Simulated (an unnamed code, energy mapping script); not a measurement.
# RbGdSe2: energy mapping under LDA+U (4.8 eV)

Aim: the exchange couplings of RbGdSe2 from the energies of a few collinear orders, and the ordering temperature that they give.

Program: the unnamed code. Level of theory: LDA with U = 4.8 eV on Gd f, ortho-atomic projectors, SCF threshold 1e-05 eV, k-point spacing 0.4 1/Å, anderson mixing with step 0.5; plane waves, U on orthogonalised atomic orbitals unless named otherwise, collinear spin, no spin–orbit coupling. Results are calculated unless marked as measured.

**1. The structure**

It takes space group R-3m (No. 166, trigonal). The conventional cell has a = 4.247 Å, b = 4.247 Å, c = 23.689 Å, α = 90.00°, β = 90.00°, γ = 120.00°. Nearest to Rb lie 6 Se at 3.41 Å. Gd has 6 Se at 2.91 Å nearest. Nearest to Se lie 3 Gd at 2.91 Å and 3 Rb at 3.41 Å. Farther neighbours and most contacts between anions are not listed.

The U corrects the self-interaction that lets semilocal functionals spread d and f electrons too far. Its value here is typed, not computed. Settings are also changed on purpose: SCF threshold 1e-05 eV, k-point spacing 0.4 1/Å, anderson mixing with step 0.5.

**2. A run to fix the orbital filling**

A corrected shell can settle in several orbital fillings. One parallel run, with an occupation width a fifth wider than the orders use, therefore is to supply the occupation matrices. All orders start from them.

Contents of input.yaml:

```yaml
crystal:
  lattice:
    - [2.12365, 1.226089899, 7.896333333]
    - [-2.12365, 1.226089899, 7.896333333]
    - [0.0, -2.452179798, 7.896333333]
  atoms:
    - { symbol: Rb, position: [0.0, 0.0, 0.0] }
    - { symbol: Gd, position: [0.5, 0.5, 0.5], spin: 7.0 }
    - { symbol: Se, position: [0.23314, 0.23314, 0.23314] }
    - { symbol: Se, position: [0.76686, 0.76686, 0.76686] }
magnetization:
  spin_polarized: true
kpoints:
  mp_grid: { grid: [5, 5, 5] }
hamiltonian:
  xc: lda
  hubbard:
    sites: [{ species: Gd, l: f, u_eff: 4.8 }]
    projectors: ortho-atomic
scf:
  occupations: { method: fermi_dirac, width: 0.06 }
  convergence: { dr2_threshold: 1.0e-05 }
  mixing: { algorithm: anderson, beta: 0.5 }
output:
  eigenvalues: true
```

Run with:

```bash
dft run input.yaml --threads 4 --pin off --max-ram 8192MiB --backend cpu --events-out ev --progress --plain --runs-dir out
```

Numbers of over 12 decimals in the logs are rounded to 6 here.

What it wrote:

```text
basis.fft_grid_basis auto: the FFT boxes are laid along the combinations [[1, 0, -1], [0, 1, -1], [0, 0, 1]] of the cell's own vectors, 4.247, 4.247 and 8.268 Å long. The dense box has 30×30×60 points. Along the cell's own vectors, as sized, it would have 60×60×60, 4.00 times as many. Of the 12 symmetry operations that the crystal satisfies within crystal.symmetry.tolerance (time reversal apart; of a slab, those that [...]
Engine: dft, aarch64-unknown-linux-gnu
Pseudopotentials: kind: paw
Pseudopotential: Rb, paw, valence charge 9, recommended cutoff 420 eV (normal), Rb.paw
Pseudopotential: Gd, paw, valence charge 18, recommended cutoff 420 eV (normal), Gd.paw
Pseudopotential: Se, paw, valence charge 16, recommended cutoff 420 eV (normal), Se.paw
Functional definition: SPW92
  exchange = slater_x
  correlation = pw_c
Crystal: 4 atoms, lattice volume = 123.362 Å³
Basis set: ecut = 420 eV, 2403 PW (Γ), FFT grids on a1−a3, a2−a3, a3
Bands: 40, of which v1, the nominal top of the filled ones, is band 30 counted from 1 (29 counted from 0)
Symmetry: 12 space group operations
Space group: R-3m (ITA 166), of the structure as read, at distance tolerance 5.0e-5 Å
Magnetic group: BNS 166.97 (UNI 1327), of the structure as read, at distance tolerance 5.0e-5 Å
k-points: 19 of 125
Non-local potential: Rb, projectors of the file, l = 0: 3, l = 1: 2, l = 2: 2
Non-local potential: Gd, projectors of the file, l = 0: 3, l = 1: 2, l = 2: 2, l = 3: 3
Non-local potential: Se, projectors of the file, l = 0: 2, l = 1: 2, l = 2: 3, l = 3: 1
PAW form: soft (Blöchl's): semilocal exchange-correlation on the pseudo side does not see the compensation charge
PAW frozen core: Rb, regenerated for the run's functional, and the local potential with it (the file was generated under x = pbe(κ = 0.804, μ = 0.219515), c = pbe(β = 0.066725))
PAW frozen core: Gd, regenerated for the run's functional, and the local potential with it (the file was generated under x = pbe(κ = 0.804, μ = 0.219515), c = pbe(β = 0.066725))
PAW frozen core: Se, regenerated for the run's functional, and the local potential with it (the file was generated under x = pbe(κ = 0.804, μ = 0.219515), c = pbe(β = 0.066725))
PAW one-centre angular grid: Rb, 110 points (default); XC on 64 Gauss nodes
PAW one-centre angular grid: Gd, 590 points (default); XC on 64 Gauss nodes
PAW one-centre angular grid: Se, 590 points (default); XC on 64 Gauss nodes
Initial density: superposition of atomic densities (chi_scale 0.1, normalization cell, long waves kept (reshape's long-wave potential 0.07 eV rms))
Starting moments: Σ|m| = 7 μB on 1 of 4 sites
Initial wavefunctions: pseudopotential atomic-orbital guess
Functional: x = slater, c = lda
[...]
SCF iter   7: F=—  HF=-23070.904916 eV  |F-HF|=—  |Δ(HF+E_count)|=   5.87e-4  Δρ=1.94e-4 (↑1.52e-4 ↓1.94e-4)  dr2=9.60e-5  dr2_m=2.14e-6  M=7.000 μB ∫|m|=7.195 μB  β_m=1.00  ethr=4.37e-6  ⟨swp⟩=2.0  Hψ=2401  notcnv=0  defer=78  κ⁻¹=1.7e-6(r=6)
SCF iter   8: F=—  HF=-23070.904988 eV  |F-HF|=—  |Δ(HF+E_count)|=   7.23e-5  Δρ=8.47e-5 (↑8.47e-5 ↓7.70e-5)  dr2=2.43e-5  dr2_m=8.45e-8  M=7.000 μB ∫|m|=7.195 μB  β_m=1.00  ethr=1.63e-7  ⟨swp⟩=2.0  Hψ=2612  notcnv=0  defer=78  κ⁻¹=4.7e-7(r=7)
SCF iter   9: F=—  HF=-23070.905003 eV  |F-HF|=—  |Δ(HF+E_count)|=   1.52e-5  Δρ=6.23e-5 (↑6.23e-5 ↓3.41e-5)  dr2=1.25e-5  dr2_m=3.59e-7  M=7.000 μB ∫|m|=7.195 μB  β_m=1.00  ethr=4.12e-8  ⟨swp⟩=2.1  Hψ=2499  notcnv=0  defer=78  κ⁻¹=6.2e-7(r=7)
SCF iter  10: F=-23070.904999 eV  HF=-23070.905000 eV  |F-HF|=8.39e-7  |Δ(HF+E_count)|=   3.09e-6  Δρ=2.15e-5 (↑7.60e-6 ↓2.15e-5)  dr2=1.04e-6  dr2_m=9.56e-8  M=7.000 μB ∫|m|=7.195 μB  ethr=1.69e-8  ⟨swp⟩=9.7  Hψ=5416  notcnv=0
SCF 1 converged in 10 iterations: F = -23070.904999 eV  dr2 = 1.04e-6
[...]
this state was not tested for a lower state beside it, because the mixer in use, unlike msr1, does not test its closes by its own steps (another_mixer; see scf.mixing.algorithm and scf.lower_state_search)
SCF converged after 10 iterations
Magnetization: 7.0000 μB (33.0000 up, 26.0000 down)
Absolute magnetization: 7.1904 μB (∫|ρ↑−ρ↓|, with the PAW one-centre terms)
Spin contamination: 0.0114 ħ² per cell (⟨S²⟩ above its minimum at these occupations)
Per-site moments (μB) at R_I (Å): [(-0.00269852, 1.407743), (6.997713, 1.202126), (-0.035729, 1.202126), (-0.035729, 1.202126)]
Free energy (F): -23070.904999 eV
Harris-Foulkes:  -23070.905000 eV  (|F-HF|=8.39e-7)
Internal energy: -23070.904999 eV  (E = F + TS)
E sigma→0 (E₀):  -23070.904999 eV
Entropy (-TS):   -0.000000 eV (-0.000 meV/atom)
Fermi energy:    7.812386 eV
--- Per-component energies (eV) ---
  E_band       = -946.905069
  E_kinetic    = 837.265979
  E_local      = -9015.394726  (includes V_loc(G=0)·N_el)
  E_nonlocal   = -709.536841
  E_hartree    = 4132.563891
  E_xc         = -570.126236
  E_vxc        = -589.130263  (∫ρ·V_xc dr)
  E_hubbard    = 0.139990  (on-site DFT+U / exact-exchange correction)
  E_vhub       = -16.627956  (the Hubbard potential's part of the band-sum identity)
  E_paw        = -12421.246418  (= ΣΔE_a)
  E_vpaw       = 281.468981  (= ΣTr[D̂ρ^β])
  E_aug_tail   = -0.001212  (compensation charges beyond the density's cutoff)
  E_ewald      = -5330.554442
  E_core_change = 5.985017  (= ΣΔE_core)
  E_smearing   = -0.000000  (= −TS)
  E_closure    = -0.000000  (closes the sum)
  Σ components = -23070.904999   (vs F -23070.904999, Δ=0.00e0)
--- Band table (eV; the first three rows and the last of 38) ---
  k-point 0 ↑: bands = [... 26 lower, 0.2232, 3.8945, 5.2438, 5.2438, 6.7434, 7.0431, 7.0431, 9.5324, ... 6 higher]
  k-point 1 ↑: bands = [... 26 lower, 0.2102, 4.2879, 4.9705, 5.3779, 5.6469, 6.5844, 6.6856, 9.2956, ... 6 higher]
  k-point 2 ↑: bands = [... 26 lower, 0.2189, 4.1091, 4.7735, 5.3917, 5.4791, 6.0440, 6.2150, 8.9470, ... 6 higher]
  k-point 18 ↓: bands = [... 26 lower, 9.5103, 9.9575, 9.9830, 10.0036, 10.0206, 10.0423, 10.0943, 10.0998, ... 6 higher]
Occupation matrices written to <dir>
```

It took 3.8 s on 4 threads of Arm Neoverse V1, shared host; peak memory 0.56 GiB; 14 s of CPU time.

Residual by cycle:

cycle, log10 residual and a bar from the least value:
```
        1        0.8 ##############################
        2        0.0 ##########################
        3       -0.7 #######################
        4       -1.1 #####################
        5       -1.7 ###################
        6       -2.6 ###############
        7       -4.0 #########
        8       -4.6 ######
        9       -4.9 #####
       10       -6.0
```

The run finished with changed settings (dr2 = 1e-05, spacing = 0.4 and mix = ["anderson", 0.5]); it serves as a test.

**3. Parallel start in cell A (8 atoms)**

The parallel order is the zero of energy for this cell and mesh.

Contents of input.yaml:

```yaml
crystal:
  lattice:
    - [-4.2473, 0.0, 0.0]
    - [0.0, 7.356539394, 0.0]
    - [2.12365, -1.226089899, -7.896333333]
  atoms:
    - { symbol: Rb, position: [0.0, 0.0, 0.0] }
    - { symbol: Rb, position: [0.5, 0.5, 0.0] }
    - { symbol: Gd, position: [0.25, 0.75, 0.5], spin: 7.0 }
    - { symbol: Gd, position: [0.75, 0.25, 0.5], spin: 7.0 }
    - { symbol: Se, position: [0.65029, 0.88343, 0.30058] }
    - { symbol: Se, position: [0.15029, 0.38343, 0.30058] }
    - { symbol: Se, position: [0.84971, 0.61657, 0.69942] }
    - { symbol: Se, position: [0.34971, 0.11657, 0.69942] }
magnetization:
  spin_polarized: true
kpoints:
  mp_grid: { grid: [4, 3, 4] }
hamiltonian:
  xc: lda
  hubbard:
    sites:
      - { species: Gd, l: f, u_eff: 4.8 }
      - { site: 2, l: f, u_eff: 4.8, starting_ns: [{ spin: up, occupation_matrix: gd2_major }, { spin: down, occupation_matrix: gd2_minor }] }
      - { site: 3, l: f, u_eff: 4.8, starting_ns: [{ spin: up, occupation_matrix: gd2_major }, { spin: down, occupation_matrix: gd2_minor }] }
    projectors: ortho-atomic
    occupation_matrices:
      gd2_major:
        matrix:
          - [0.999, 0.0, 0.0, 0.0, 0.0, 0.0, 0.0]
          - [0.0, 0.999, 0.0, 0.0, 0.0, 0.0, 0.0]
          - [0.0, 0.0, 0.999, 0.0, 0.0, 0.0, 0.0]
          - [0.0, 0.0, 0.0, 0.999, 0.0, 0.0, 0.0]
          - [0.0, 0.0, 0.0, 0.0, 0.999, 0.0, 0.0]
          - [0.0, 0.0, 0.0, 0.0, 0.0, 0.999, 0.0]
          - [0.0, 0.0, 0.0, 0.0, 0.0, 0.0, 0.999]
      gd2_minor:
        matrix:
          - [0.007, 0.0, 0.0, 0.0, 0.0, 0.0, 0.007]
          - [0.0, 0.005, 0.0, 0.0, -0.003, 0.0, 0.0]
          - [0.0, 0.0, 0.005, -0.003, 0.0, 0.0, 0.0]
          - [0.0, 0.0, -0.003, 0.011, 0.0, 0.0, 0.0]
          - [0.0, -0.003, 0.0, 0.0, 0.011, 0.0, 0.0]
          - [0.0, 0.0, 0.0, 0.0, 0.0, 0.005, 0.0]
          - [0.007, 0.0, 0.0, 0.0, 0.0, 0.0, 0.01]
scf:
  occupations: { method: fermi_dirac, width: 0.05 }
  convergence: { dr2_threshold: 1.0e-05 }
  mixing: { algorithm: anderson, beta: 0.5 }
output:
  eigenvalues: true
```

What it wrote:

```text
[...]
Crystal: 8 atoms, lattice volume = 246.724 Å³
Basis set: ecut = 420 eV, 4811 PW (Γ)
Bands: 80, of which v1, the nominal top of the filled ones, is band 59 counted from 1 (58 counted from 0)
Symmetry: 8 space group operations
[...]
k-points: 17 of 48
[...]
Starting moments: Σ|m| = 14 μB on 2 of 8 sites
[...]
SCF iter   1: F=—  HF=-46145.077287 eV  |F-HF|=—  |Δ(HF+E_count)|=         —  Δρ=3.49e-2 (↑3.49e-2 ↓2.51e-2)  dr2=1.57e1  dr2_m=1.70e-1  M=13.696 μB ∫|m|=13.741 μB  β_m=1.00  ethr=3.10e-3  ⟨swp⟩=6.1  Hψ=9736  notcnv=0  defer=16
[...]
SCF iter   5: F=—  HF=-46141.803443 eV  |F-HF|=—  |Δ(HF+E_count)|=   4.67e-3  Δρ=1.15e-3 (↑1.15e-3 ↓9.12e-4)  dr2=1.05e-2  dr2_m=9.94e-5  M=14.000 μB ∫|m|=14.396 μB  β_m=2.00  ethr=3.16e-5  ⟨swp⟩=2.5  Hψ=4617  notcnv=0  defer=293
[...]
spin-set hold released at iteration 5 (site moments contracting): the magnetisation degrees of freedom join the quasi-Newton model from the next iteration; the mixer history was flushed
SCF iter   6: F=—  HF=-46141.806435 eV  |F-HF|=—  |Δ(HF+E_count)|=   2.99e-3  Δρ=6.07e-4 (↑5.13e-4 ↓6.07e-4)  dr2=3.29e-3  dr2_m=1.15e-4  M=14.000 μB ∫|m|=14.396 μB  β_m=2.00  ethr=8.93e-6  ⟨swp⟩=2.0  Hψ=3556  notcnv=0  defer=293  κ⁻¹=1.0e0(r=1)
[...]
SCF iter  12: F=-46141.807636 eV  HF=-46141.807636 eV  |F-HF|=1.03e-7  |Δ(HF+E_count)|=   6.00e-7  Δρ=9.11e-6 (↑9.11e-6 ↓7.99e-6)  dr2=2.02e-7  dr2_m=1.17e-7  M=14.000 μB ∫|m|=14.391 μB  ethr=9.48e-10  ⟨swp⟩=2.8  Hψ=7663  notcnv=0
SCF 1 converged in 12 iterations: F = -46141.807636 eV  dr2 = 2.02e-7
[...]
SCF converged after 12 iterations
an eigenvalue changed by more than its tolerance at an iteration that met the thresholds in force, so the SCF went on 1 time: the last check found none over its tolerance
Magnetization: 14.0000 μB (66.0000 up, 52.0000 down)
Absolute magnetization: 14.3829 μB (∫|ρ↑−ρ↓|, with the PAW one-centre terms)
[...]
Per-site moments (μB) at R_I (Å): [(-0.00269429, 1.407743), (-0.00269429, 1.407743), (6.997916, 1.202126), (6.997916, 1.202126), (-0.036001, 1.202126), (-0.036001, 1.202126), (-0.036001, 1.202126), (-0.036001, 1.202126)]
Free energy (F): -46141.807636 eV
[...]
Internal energy: -46141.807636 eV  (E = F + TS)
E sigma→0 (E₀):  -46141.807636 eV
Entropy (-TS):   -0.000000 eV (-0.000 meV/atom)
Fermi energy:    7.815355 eV
[...]
--- Specified on-site occupations, and those of the state reported ---
  electrons in the specified blocks: 14.0940 specified, 14.0899 found
  site 2 (l=f) ↓: largest change of an orbital's occupation 0.0012; electrons 0.0540 specified, 0.0519 found; spectral distance 0.0013
[...]
site 3 (l=f) ↑: largest change of an orbital's occupation 0.0001; electrons 6.9930 specified, 6.9930 found; spectral distance 0.0001
[...]
--- Band table (eV; the first three rows and the last of 34) ---
  k-point 0 ↑: bands = [... 55 lower, 3.9777, 4.8152, 5.2438, 5.2441, 5.4715, 5.5181, 5.8175, 6.1910, ... 17 higher]
  k-point 1 ↑: bands = [... 55 lower, 4.0832, 4.9370, 5.2663, 5.2666, 5.4113, 5.4236, 6.0467, 6.2564, ... 17 higher]
  k-point 2 ↑: bands = [... 55 lower, 4.3405, 5.0624, 5.2901, 5.2904, 5.3051, 5.3821, 5.7911, 6.2597, ... 17 higher]
  k-point 16 ↓: bands = [... 55 lower, 9.9233, 9.9566, 9.9615, 9.9623, 9.9629, 10.0158, 10.0180, 10.0264, ... 17 higher]
Occupation matrices written to <dir>
```

Run time: 16 s. Hardware: 4 threads; peak memory 1.1 GiB.

The run ends ferromagnetic.

**4. Order 2: compensated +−, cell A of 8 atoms**

This order reverses 4 of the 6 neighbours at 4.25 Å, 4 of the 6 neighbours at 7.36 Å and 2 of the 6 neighbours at 8.27 Å, counted for an average magnetic atom.

input.yaml: that of step 3 with these lines changed.

```diff
@@ -9,3 +9,3 @@
     - { symbol: Gd, position: [0.25, 0.75, 0.5], spin: 7.0 }
-    - { symbol: Gd, position: [0.75, 0.25, 0.5], spin: 7.0 }
+    - { symbol: Gd, position: [0.75, 0.25, 0.5], spin: -7.0 }
     - { symbol: Se, position: [0.65029, 0.88343, 0.30058] }
@@ -24,3 +24,3 @@
       - { site: 2, l: f, u_eff: 4.8, starting_ns: [{ spin: up, occupation_matrix: gd2_major }, { spin: down, occupation_matrix: gd2_minor }] }
-      - { site: 3, l: f, u_eff: 4.8, starting_ns: [{ spin: up, occupation_matrix: gd2_major }, { spin: down, occupation_matrix: gd2_minor }] }
+      - { site: 3, l: f, u_eff: 4.8, starting_ns: [{ spin: up, occupation_matrix: gd2_minor }, { spin: down, occupation_matrix: gd2_major }] }
     projectors: ortho-atomic
```

What it wrote:

```text
[...]
Crystal: 8 atoms, lattice volume = 246.724 Å³
Basis set: ecut = 420 eV, 4811 PW (Γ)
Bands: 80, of which v1, the nominal top of the filled ones, is band 59 counted from 1 (58 counted from 0)
Symmetry: 4 space group operations
[...]
k-points: 17 of 48
[...]
Starting moments: Σ|m| = 14 μB on 2 of 8 sites
Starting magnetic order: antiferromagnet; a translation exchanges its spin sublattices: spin-degenerate at every k-point
[...]
SCF iter   1: F=—  HF=-46145.099530 eV  |F-HF|=—  |Δ(HF+E_count)|=         —  Δρ=3.04e-2 (↑3.04e-2 ↓3.04e-2)  dr2=1.56e1  dr2_m=1.74e-1  M=0.000 μB ∫|m|=13.679 μB  β_m=1.00  ethr=3.10e-3  ⟨swp⟩=6.0  Hψ=4892  notcnv=0  defer=12
[...]
SCF iter  10: F=-46141.809584 eV  HF=-46141.809584 eV  |F-HF|=2.77e-7  |Δ(HF+E_count)|=   3.47e-6  Δρ=7.99e-6 (↑7.99e-6 ↓7.99e-6)  dr2=6.88e-7  dr2_m=1.39e-8  M=0.000 μB ∫|m|=14.317 μB  ethr=3.26e-9  ⟨swp⟩=3.4  Hψ=4716  notcnv=0
SCF 1 converged in 10 iterations: F = -46141.809584 eV  dr2 = 6.88e-7
[...]
SCF converged after 10 iterations
[...]
Magnetization: 0.0000 μB (59.0000 up, 59.0000 down)
Absolute magnetization: 14.3163 μB (∫|ρ↑−ρ↓|, with the PAW one-centre terms)
[...]
Per-site moments (μB) at R_I (Å): [(1.6630799654680423e-16, 1.407743), (-1.6628583126555456e-16, 1.407743), (7.000417, 1.202126), (-7.000417, 1.202126), (-0.010979, 1.202126), (0.010979, 1.202126), (-0.010979, 1.202126), (0.010979, 1.202126)]
Free energy (F): -46141.809584 eV
[...]
Internal energy: -46141.809584 eV  (E = F + TS)
E sigma→0 (E₀):  -46141.809584 eV
Fermi energy:    7.844438 eV
[...]
--- Specified on-site occupations, and those of the state reported ---
  electrons in the specified blocks: 14.0940 specified, 14.0900 found
[...]
--- Band table (eV; the first three rows and the last of 34) ---
  k-point 0 ↑: bands = [... 55 lower, 6.1777, 6.6517, 6.9555, 6.9573, 9.0582, 9.5784, 9.8253, 9.8812, ... 17 higher]
  k-point 1 ↑: bands = [... 55 lower, 6.1970, 6.2434, 6.8960, 6.8978, 8.8618, 9.8485, 9.8882, 9.9225, ... 17 higher]
  k-point 2 ↑: bands = [... 55 lower, 6.2382, 6.3018, 6.8363, 6.8382, 8.6785, 9.8724, 9.9125, 9.9527, ... 17 higher]
  k-point 16 ↓: bands = [... 55 lower, 5.9201, 6.0655, 6.0813, 6.1477, 8.9896, 9.1626, 9.9493, 9.9576, ... 17 higher]
Occupation matrices written to <dir>
```

Elapsed: 8.5 s, on 4 threads; peak memory 1.1 GiB; 33 s of CPU time.

The run ends antiferromagnetic, 0.97 meV a magnetic atom below the parallel order of its cell.

[end of part 1 of 2]

[Logs and program files are shortened in this print: banners, set-up blocks, solver, clock and traceback lines can be left out without a mark of their own.]

[Logs are printed without paths, hosts, clocks, repeated set-up lines and the standing remarks that a program may print on its own settings, such as how far it seeks lower states.]

[Hosts, paths, dates, database ids (printed as entryN), source tags and the programs' standing remarks are cut or masked in the printed files.]

[Where a cell is said to come from a database of computed structures, the database is the Materials Project.]
